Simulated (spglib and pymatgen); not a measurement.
Space group P2₁/c (No. 14); a = 5.5845 Å, b = 5.6593 Å, c = 9.6866 Å, α = γ = 90.00°, β = 125.11°

```json
[
 {"atom": "La", "site": "4e", "symmetry": "1", "x": "0.2578", "y": "0.0393", "z": "0.2493"},
 {"atom": "Mg", "site": "2c", "symmetry": "-1", "x": "0.0000", "y": "0.0000", "z": "0.5000"},
 {"atom": "Ti", "site": "2b", "symmetry": "-1", "x": "0.5000", "y": "0.5000", "z": "0.5000"},
 {"atom": "O", "site": "4e", "symmetry": "1", "x": "0.1740", "y": "0.4775", "z": "0.2574"},
 {"atom": "O", "site": "4e", "symmetry": "1", "x": "0.3429", "y": "0.2826", "z": "0.0458"},
 {"atom": "O", "site": "4e", "symmetry": "1", "x": "0.2619", "y": "0.7966", "z": "0.0431"}
]
```

Question: What layers does a cut along (100) meet, and what is the surface unit cell?

Answer: Surface mesh 5.659 Å × 9.687 Å, angle 90.0°, area 54.82 Å². The stacking repeats (up to a lateral shift) every 4.568 Å. Layers (atoms within 0.1 Å grouped), per mesh:

```tsv
layer	height (Å)	atoms	formal charge	gap to next (Å)
1	0.00	O2	-4	0.39
2	0.39	La2 O2	+2	0.38
3	0.77	O2	-4	0.72
4	1.49	Ti2	+8	0.72
5	2.21	O2	-4	0.38
6	2.59	O2 La2	+2	0.39
7	2.98	O2	-4	0.79
8	3.77	Mg2	+4	0.79
```

With formal charges La +3, Mg +2, Ti +4, O -2: the layers are charged, but a repeat unit that starts at layer 3 has no dipole, Tasker type II (non-polar for that cut).

Coordinates from mp-6457 of the Materials Project (computed, not measured). (spglib and pymatgen; tolerance 0.01 Å.)
